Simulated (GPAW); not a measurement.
# Near-edge structure at the N K edge of rock-salt (TiN)₁₋ₓ(ZrN)ₓ at x = 0.125, part 2 of 3

What does the N K edge look like in rock-salt (TiN)₁₋ₓ(ZrN)ₓ at x = 0.125?

GPAW 26.7.0; X-ray absorption from dipole matrix elements to empty bands, plane-wave PAW PBE.

So far. Step 3 (The field without a hole): The mesh shows no gap, so the system is treated as a metal and the core electron is put at the Fermi level (neutral cell).

**5. Spectrum with XCH, N atom 2**

The holes are 6.1 Å apart. In GPAW the data set carries the hole's charge, so charge=0 means a charged cell and charge=-1 a neutral one. The excited electron is kept in the cell, where it fills the lowest empty states and screens the hole. After the field has converged, empty bands are computed with the density fixed and the dipole matrix elements are summed.

The absorber has 1 Ti at 2.09 Å, 4 Ti at 2.14 Å and 1 Zr at 2.19 Å (distorted octahedral).

xas.py reads:

```python
import numpy as np
from ase import Atoms
from ase.parallel import parprint, paropen
from gpaw import GPAW, PW, FermiDirac, Mixer, MixerDif, setup_paths
from gpaw.test import gen
setup_paths.insert(0, '.')
gen('N', name='fch1s', xcname='PBE', corehole=(1, 0, 1), write_xml=True)
from gpaw.mpi import world
world.barrier()

atoms = Atoms('TiNTiNTiNTiNTiNZrNTiNTiN',
    cell=[[0, 4.28225, 4.28225],
     [4.28225, 0, 4.28225],
     [4.28225, 4.28225, 0]],
    scaled_positions=[[0.999735, 0.0000479, 0.0003955],
     [0.7556993, 0.2561597, 0.2446298],
     [0.0001119, 0.9995953, 0.5001225],
     [0.7499355, 0.2500319, 0.7506199],
     [0.999775, 0.5000213, 0.0004378],
     [0.7554664, 0.7445253, 0.2448991],
     [0.9993781, 0.4994713, 0.5004378],
     [0.7557494, 0.7444501, 0.7560238],
     [0.500236, 0.0006592, 0.0007434],
     [0.2442692, 0.2558777, 0.2447249],
     [0.499809, 0.0003776, 0.5006871],
     [0.2438144, 0.2560191, 0.7564499],
     [0.4997255, 0.5007591, 0.000439],
     [0.2496934, 0.7500897, 0.2505856],
     [0.4995298, 0.500404, 0.5006349],
     [0.2440717, 0.7447299, 0.7562607]],
    pbc=True)
atoms.calc = calc = GPAW(legacy_gpaw=True, mode=PW(500, force_complex_dtype=True), xc='PBE', setups={1: 'fch1s'},
    kpts={'size': (4, 4, 4), 'gamma': True}, occupations=FermiDirac(0.1),
    charge=-1, mixer=Mixer(0.1, 5, 50), maxiter=150,
    convergence={'density': 0.0001, 'eigenstates': 1e-6}, txt='scf.txt')
energy = atoms.get_potential_energy() + calc.get_reference_energy()
ef = calc.get_fermi_level()
out = dict(energy=energy, fermi=ef, forces=atoms.get_forces().tolist())
parprint(f'all-electron energy {energy:.4f} eV, Fermi level {ef:.4f} eV')
ev = np.array([[calc.get_eigenvalues(k, s) for k in range(len(calc.get_ibz_k_points()))] for s in range(calc.get_number_of_spins())])
out['homo'], out['lumo'], out['counts'] = ev[ev < ef].max(), ev[ev > ef].min(), sorted(set((ev < ef).sum((0, 2)).tolist()))
out['filled'] = (ev[:, 0] < ef).sum(1).tolist()

from ase.units import Ha
from gpaw.xas import dipole_matrix_elements
nb = int(calc.get_number_of_electrons() / 2) + 122
top, nb = nb, nb + 8 + nb // 12
nscf = calc.fixed_density(kpts={'size': (6, 6, 6), 'gamma': True}, nbands=nb,
    convergence={'bands': top, 'eigenstates': 5e-3}, maxiter=60, txt='nscf.txt')
cell = atoms.cell.array
ops = [cell.T @ U.T @ np.linalg.inv(cell.T) for U in nscf.wfs.kd.symmetry.op_scc]
E = np.arange(-6, 30, 0.1)
fwhm = np.interp(E, [4, 25], [0.9, 3.5])
Y, X, zero, highest = 0, 0, 1e9, 1e9
for spin in range(nscf.get_number_of_spins()):
    wfs = nscf.wfs
    mine = wfs.bd.get_slice()  # this rank's bands
    A = dipole_matrix_elements(wfs.setups[1])
    eps = np.zeros((wfs.kd.nibzkpts, nb))
    d = np.zeros((3, A.shape[1], wfs.kd.nibzkpts, nb), complex)
    for kpt in wfs.kpt_u:
        if kpt.s == spin and 1 in kpt.P_ani:
            eps[kpt.k, mine] = kpt.eps_n * Ha
            d[:, :, kpt.k, mine] = (kpt.weight * wfs.nspins / 2) ** 0.5 * np.inner(A, kpt.P_ani[1])
    world.sum(eps)
    world.sum(d)
    T = np.einsum('amkn,bmkn->abkn', d, d.conj()).real
    T = sum(np.einsum('ai,ijkn,bj->abkn', R, T, R) for R in ops) / len(ops)
    empty = eps > ef
    zero, highest = min(zero, eps[empty].min()), min(highest, eps[:, top - 1].min())
    lines = [(eps, T, empty)] if spin == 0 else lines + [(eps, T, empty)]
for eps, T, empty in lines:
    f = np.einsum('aakn->akn', T).reshape(3, -1)
    x = eps.ravel() - zero
    w = np.interp(x, E, fwhm) / 2.35482
    g = np.exp(-0.5 * ((E[:, None] - x) / w) ** 2) / (w * (2 * np.pi) ** 0.5)
    Y = Y + (f * empty.ravel()) @ g.T
    X = X + (f * ~empty.ravel()) @ g.T
out.update(E=E.round(2).tolist(), xas=Y.tolist(), xes=X.tolist(), zero=zero, valid=highest - zero, nk=len(eps), nb=nb)
for i in range(0, len(E), 10):
    parprint(f'{E[i]:7.2f}', *(f'{v:10.3e}' for v in Y[:, i]))
import json
with paropen('out.json', 'w') as f:
    json.dump(out, f)
```

Launch:

```bash
$ OMP_NUM_THREADS=1 mpirun -n 4 gpaw python xas.py
```

Numbers of over 12 decimals in the logs are rounded to 6 here.

Output:

```text
Input parameters:
  charge: -1
  convergence: {density: 0.0001,
                eigenstates: 1e-06}
  kpts: {gamma: True,
         size: (4, 4, 4)}
  maxiter: 150
  mixer: {backend: pulay,
          beta: 0.1,
          method: separate,
          nmaxold: 5,
          weight: 50}
  mode: {ecut: 500.0,
         force_complex_dtype: True,
         name: pw}
  occupations: {fixmagmom: False,
                name: fermi-dirac,
                width: 0.1}
  setups: {1: fch1s}
  xc: PBE

Initialize ...

[... PAW data sets ...]

Reference energy: -271895.184622  # eV

Spin-paired calculation

[... convergence settings ...]
Symmetries present (total): 1
  [... symmetry matrices ...]

64 k-points: 4 x 4 x 4 Monkhorst-Pack grid + [1/8,1/8,1/8]
36 k-points in the irreducible part of the Brillouin zone
       k-points in crystal coordinates                weights
   0:     0.00000000    0.00000000    0.00000000          1/64
   1:     0.00000000    0.00000000    0.25000000          2/64
   2:     0.00000000    0.00000000    0.50000000          1/64
   3:     0.00000000    0.25000000   -0.25000000          2/64
   4:     0.00000000    0.25000000    0.00000000          2/64
   5:     0.00000000    0.25000000    0.25000000          2/64
   6:     0.00000000    0.25000000    0.50000000          2/64
   7:     0.00000000    0.50000000    0.00000000          1/64
   8:     0.00000000    0.50000000    0.25000000          2/64
   9:     0.00000000    0.50000000    0.50000000          1/64
          ...
  35:     0.50000000    0.50000000    0.50000000          1/64

Wave functions: Plane wave expansion
  Cutoff energy: 500.000 eV
  Number of coefficients (min, max): 3943, 4001
  Pulay-stress correction: 0.000000 eV/Ang^3 (de/decut=0.000000)
  Using FFTW library
  Wavefunction extrapolation:
    Improved wavefunction reuse through dual PAW basis

Occupation numbers: Fermi-Dirac:
  width: 0.1000  # eV

Eigensolver
   Davidson(niter=2)

Densities:
  Coarse grid: 32*32*32 grid
  Fine grid: 64*64*64 grid
  Total Charge: 0.000000

Density mixing:
  Method: separate
  Backend: pulay
  Linear mixing parameter: 0.1
  old densities: 5
  Width of damping distribution: 1.1
  Damping of long wavelength oscillations: 50

[... Hamiltonian set-up ...]
Number of atoms: 16
Number of atomic orbitals: 136
Number of bands in calculation: 87
Number of valence electrons: 137
Bands to converge: occupied

... initialized

Initializing position-dependent things.

Density initialized from atomic densities
Creating initial wave functions:
  87 bands from LCAO basis set

                    Ti    N
              Ti   N
                    N
              N
        Ti         Ti    N
             Ti   N    Ti
              Zr   N
       Ti    N

Atomic positions and initial magnetic moments

Positions:
   0 Ti     0.001899    4.282809    4.281320    ( 0.0000,  0.0000,  0.0000)
   1 N      2.144506    4.283659    4.333033    ( 0.0000,  0.0000,  0.0000)
   2 Ti     6.422167    2.142129    4.280996    ( 0.0000,  0.0000,  0.0000)
   3 N      4.285041    6.425753    4.282110    ( 0.0000,  0.0000,  0.0000)
   4 Ti     2.143091    4.283161    6.422503    ( 0.0000,  0.0000,  0.0000)
   5 N      4.236963    4.283815    6.423339    ( 0.0000,  0.0000,  0.0000)
   6 Ti     4.281861    6.422587    6.418448    ( 0.0000,  0.0000,  0.0000)
[...]
13 N      4.285142    2.142320    4.281321    ( 0.0000,  0.0000,  0.0000)
  14 Ti     4.286699    4.282955    4.281967    ( 0.0000,  0.0000,  0.0000)
  15 N      6.427617    4.283673    4.234296    ( 0.0000,  0.0000,  0.0000)

Unit cell:
           periodic     x           y           z      points  spacing
  1. axis:    yes    0.000000    4.282250    4.282250    32     0.1545
  2. axis:    yes    4.282250    0.000000    4.282250    32     0.1545
  3. axis:    yes    4.282250    4.282250    0.000000    32     0.1545

  Lengths:   6.056016   6.056016   6.056016
  Angles:   60.000000  60.000000  60.000000

Effective grid spacing dv^(1/3) = 0.1686

iter:   1  -180.363604
iter:   2  -168.039276   -0.34  -1.00
iter:   3  -158.494712   +0.33  -1.12
iter:   4  -158.636298   -0.63  -1.49
iter:   5  -158.815171   -1.57  -1.52
iter:   6  -158.815092   -0.97  -1.53
iter:   7  -158.757444c  -2.06  -1.95
iter:   8  -158.629109   -1.21  -1.95
iter:   9  -158.559209   -2.11  -2.37
iter:  10  -158.552770   -2.92  -2.64
iter:  11  -158.554955c  -3.09  -2.80
iter:  12  -158.552881c  -3.87  -2.91
iter:  13  -158.552092c  -3.96  -3.04
iter:  14  -158.551659c  -3.97  -3.11
iter:  15  -158.551470c  -4.21  -3.53
iter:  16  -158.551464c  -4.79  -3.64
iter:  17  -158.551486c  -5.24  -3.71
iter:  18  -158.551493c  -5.69  -3.78
iter:  19  -158.551511c  -5.76  -3.84
iter:  20  -158.551508c  -6.18c -4.06c

Converged after 20 iterations.

Dipole moment: (-0.555383, -0.111488, 0.030583) |e|*Ang

Energy contributions relative to reference atoms: (reference = -271895.184622)

Kinetic:       +139.880632
Potential:     -146.009540
External:        +0.000000
XC:            -151.850310
Entropy (-ST):   -0.267975
Local:           -0.438304
SIC:             +0.000000
--------------------------
Free energy:   -158.685496
Extrapolated:  -158.551508

Showing only first 2 kpts
 Kpt  Band  Eigenvalues  Occupancy
  0    66     10.17225    2.00000
  0    67     11.93655    1.99516
  0    68     11.93665    1.99516
  0    69     11.93712    1.99513

  1    66     10.64128    2.00000
  1    67     12.28758    1.84988
  1    68     12.28929    1.84749
[...]
Fermi level: 12.53873

No gap
No difference between direct/indirect transitions

Forces in eV/Ang:
  0 Ti   -1.17231    0.01690   -0.03266
  1 N     0.00242    0.00121    0.04018
  2 Ti    0.02166    1.19493   -0.03336
  3 N    -0.00216   -0.01921    0.01470
  4 Ti    0.01172    0.00025    1.33050
  5 N    -0.06557   -0.00412   -0.06724
  6 Ti    0.02148    0.00817    0.03348
[...]
13 N    -0.00505   -0.00007    0.02708
 14 Ti    1.18178    0.00432   -0.03852
 15 N    -0.01776   -0.00421   -0.00045
Scalar-relativistic atomic PBE calculation for N (Nitrogen, Z=7)
Core hole in 1s state (1s occupation: 1.0)
300 radial gridpoints.
|------------------------------------------------|
|------------------------------------------------|
[... the atom generator's iteration count ...]

Energy contributions:
-------------------------
Kinetic:      +38.893141
XC:            -4.740592
Potential:    -73.160590
-------------------------
Total:        -39.008042

state      eigenvalue         ekin         rmax
-----------------------------------------------
1s^1.0 :   -16.784323    23.680985        0.144
2s^2.0 :    -1.344151     3.188451        0.910
2p^3.0 :    -0.921356     2.945085        0.787
-----------------------------------------------
(units: Bohr and Hartree)

Generating PAW setup
Kinetic energy of the core from tauc = 23.696066
Cutoffs:
rc(s)=1.140
rc(p)=1.000
rc(d)=1.090
rc(vbar)=1.120
rc(comp)=1.090
rc(nct)=1.140

Kinetic energy of the core states: 23.680985
Charge: 1.0
Core electrons: 1.0
Valence electrons: 5.0
Pseudo-core charge: 0.003697
Shape function alpha=8.417
Pseudo-electron charge 4.916039
state    eigenvalue         norm
--------------------------------
2s(2) :    -1.344151     1.101188
*s    :    -0.344151
2p(3) :    -0.921356     0.903322
*p    :     0.078644
*d    :     0.000000
--------------------------------

Diagonalizing with gridspacing h=0.050

state   all-electron     PAW
-------------------------------
2s:      -1.344151    -1.345632
2p:      -0.921356    -0.925433
*d:                   -0.065555
*f:                   -0.013847
-------------------------------
all-electron energy -272053.7361 eV, Fermi level 12.5387 eV
[...]
27.00  1.151e-04  1.148e-04  1.206e-04
  28.00  1.342e-04  1.340e-04  1.256e-04
  29.00  1.487e-04  1.487e-04  1.302e-04
```

It took 8.9 min on 4 MPI ranks of Arm Neoverse V2, shared host; peak memory 1.1 GiB; 36 min of CPU time.

The N K spectrum, N atom 2, excited-electron core hole (neutral cell) (energy from the lowest empty level; intensity scaled to a mean of 1 over the first 20 eV):

```tsv
E (eV)	isotropic	ε ∥ x	ε ∥ z
-2.0	0.00	0.00	0.00
-1.4	0.00	0.00	0.00
-0.8	0.02	0.02	0.03
-0.2	0.41	0.36	0.49
0.4	1.17	1.03	1.46
1.0	1.53	1.49	1.62
1.6	2.06	2.40	1.39
2.2	1.76	2.13	1.02
2.8	1.46	1.78	0.83
3.4	1.42	1.59	1.08
4.0	1.47	1.69	1.04
4.6	1.09	1.50	0.26
5.2	0.61	0.74	0.35
5.8	0.57	0.23	1.25
6.4	0.89	0.34	1.98
7.0	1.14	0.67	2.10
7.6	1.16	0.91	1.66
8.2	0.95	0.90	1.05
8.8	0.86	0.85	0.88
9.4	0.95	0.94	0.98
10.0	1.11	1.13	1.06
10.6	1.26	1.34	1.12
11.2	1.44	1.54	1.23
11.8	1.57	1.69	1.31
12.4	1.52	1.63	1.28
13.0	1.24	1.30	1.12
13.6	0.87	0.85	0.91
14.2	0.58	0.51	0.72
14.8	0.44	0.37	0.58
15.4	0.42	0.38	0.50
16.0	0.47	0.47	0.48
16.6	0.55	0.58	0.48
17.2	0.59	0.64	0.50
17.8	0.58	0.63	0.48
18.4	0.52	0.55	0.46
19.0	0.45	0.46	0.43
19.6	0.39	0.39	0.41
20.2	0.36	0.34	0.39
20.8	0.34	0.32	0.36
21.4	0.32	0.31	0.34
22.0	0.32	0.32	0.32
22.6	0.33	0.33	0.32
23.2	0.35	0.36	0.34
23.8	0.40	0.41	0.39
24.4	0.48	0.47	0.49
25.0	0.59	0.57	0.62
25.6	0.72	0.69	0.77
26.2	0.85	0.82	0.91
26.8	0.96	0.94	1.00
27.4	1.05	1.05	1.05
28.0	1.11	1.14	1.07
28.6	1.17	1.22	1.08
29.2	1.23	1.28	1.12
29.8	1.27	1.32	1.17
```

Main maxima below 24 eV (height): 1.7 eV (2.10), 3.8 eV (1.51), 7.3 eV (1.19), 12.0 eV (1.57) and 17.4 eV (0.60). A K edge sees empty p states; the first features are N p mixed into the empty d states of the Ti and Zr neighbours, and the broad ones above probably into the cations' higher empty bands.

The total-energy difference is 405.33 eV. One term is added: -7.82 eV, since the hole is spin-paired here and a spin-polarised one costs that much less in the free atom (computed apart). The photon energy is then 397.51 eV. The functional leaves an error of a few eV in such absolute values.

**6. Cell without a hole, the energy reference**

The absorbing element, whose data set is made anew, changes for the next run, so it gets a reference energy of its own.

scf.py reads:

```python
import numpy as np
from ase import Atoms
from ase.parallel import parprint, paropen
from gpaw import GPAW, PW, FermiDirac, Mixer, MixerDif, setup_paths
from gpaw.test import gen
setup_paths.insert(0, '.')
gen('Ti', name='nch1s', xcname='PBE', corehole=(1, 0, 0), write_xml=True)
from gpaw.mpi import world
world.barrier()

atoms = Atoms('TiNTiNTiNTiNTiNZrNTiNTiN',
    cell=[[0, 4.28225, 4.28225],
     [4.28225, 0, 4.28225],
     [4.28225, 4.28225, 0]],
    scaled_positions=[[0.999735, 0.0000479, 0.0003955],
     [0.7556993, 0.2561597, 0.2446298],
     [0.0001119, 0.9995953, 0.5001225],
     [0.7499355, 0.2500319, 0.7506199],
     [0.999775, 0.5000213, 0.0004378],
     [0.7554664, 0.7445253, 0.2448991],
     [0.9993781, 0.4994713, 0.5004378],
     [0.7557494, 0.7444501, 0.7560238],
     [0.500236, 0.0006592, 0.0007434],
     [0.2442692, 0.2558777, 0.2447249],
     [0.499809, 0.0003776, 0.5006871],
     [0.2438144, 0.2560191, 0.7564499],
     [0.4997255, 0.5007591, 0.000439],
     [0.2496934, 0.7500897, 0.2505856],
     [0.4995298, 0.500404, 0.5006349],
     [0.2440717, 0.7447299, 0.7562607]],
    pbc=True)
atoms.calc = calc = GPAW(legacy_gpaw=True, mode=PW(500, force_complex_dtype=True), xc='PBE', setups={0: 'nch1s'},
    kpts={'size': (4, 4, 4), 'gamma': True}, occupations=FermiDirac(0.1),
    charge=0, mixer=Mixer(0.1, 5, 50), maxiter=150,
    convergence={'density': 0.0001, 'eigenstates': 1e-6}, txt='scf.txt')
energy = atoms.get_potential_energy() + calc.get_reference_energy()
ef = calc.get_fermi_level()
out = dict(energy=energy, fermi=ef, forces=atoms.get_forces().tolist())
parprint(f'all-electron energy {energy:.4f} eV, Fermi level {ef:.4f} eV')
ev = np.array([[calc.get_eigenvalues(k, s) for k in range(len(calc.get_ibz_k_points()))] for s in range(calc.get_number_of_spins())])
out['homo'], out['lumo'], out['counts'] = ev[ev < ef].max(), ev[ev > ef].min(), sorted(set((ev < ef).sum((0, 2)).tolist()))
out['filled'] = (ev[:, 0] < ef).sum(1).tolist()
import json
with paropen('out.json', 'w') as f:
    json.dump(out, f)
```

Launch:

```bash
$ OMP_NUM_THREADS=1 mpirun -n 4 gpaw python scf.py
```

Output:

```text
Input parameters:
  convergence: {density: 0.0001,
                eigenstates: 1e-06}
  kpts: {gamma: True,
         size: (4, 4, 4)}
  maxiter: 150
  mixer: {backend: pulay,
          beta: 0.1,
          method: separate,
          nmaxold: 5,
          weight: 50}
  mode: {ecut: 500.0,
         force_complex_dtype: True,
         name: pw}
  occupations: {fixmagmom: False,
                name: fermi-dirac,
[...]
4s(2) :    -0.164137     0.992018
3p(6) :    -1.428160     0.433832
4p(0) :    -0.053893     0.982293
3d(2) :    -0.156485     0.588344
*d    :     0.843515
--------------------------------

Diagonalizing with gridspacing h=0.050

state   all-electron     PAW
-------------------------------
3s:      -2.301366    -2.301666
3p:      -1.428160    -1.428851
3d:      -0.156485    -0.156983
*f:                    0.063889
-------------------------------
all-electron energy -272459.0684 eV, Fermi level 12.4683 eV
[key lines of the parts left out:]
Converged after 18 iterations.
Dipole moment: (-0.307981, -0.111769, 0.029265) |e|*Ang
Free energy:   -143.761584
Fermi level: 12.46828
```

Wall time 1.7 min (4 MPI ranks); peak memory 0.4 GiB; 7 min of CPU time.

Reference energy: -272459.068 eV with the cores included.

[end of part 2 of 3]

[Banner, clock and machine lines of the logs are left out without a mark of their own.]

[Logs are printed without paths, hosts, clocks, repeated set-up lines and the standing remarks that a program may print on its own settings, such as how far it seeks lower states.]

[Hosts, paths, dates, database ids (printed as entryN), source tags and the programs' standing remarks are cut or masked in the printed files.]

[Lists of maxima count a maximum above −3 eV only where it reaches 4 % of the highest in the window and stands out from its surroundings by 2 % of it (1.5 % where it reaches 55 %); shoulders and weaker maxima are passed over, and of the rest the first, up to two pre-edge ones and the few strongest are named.]
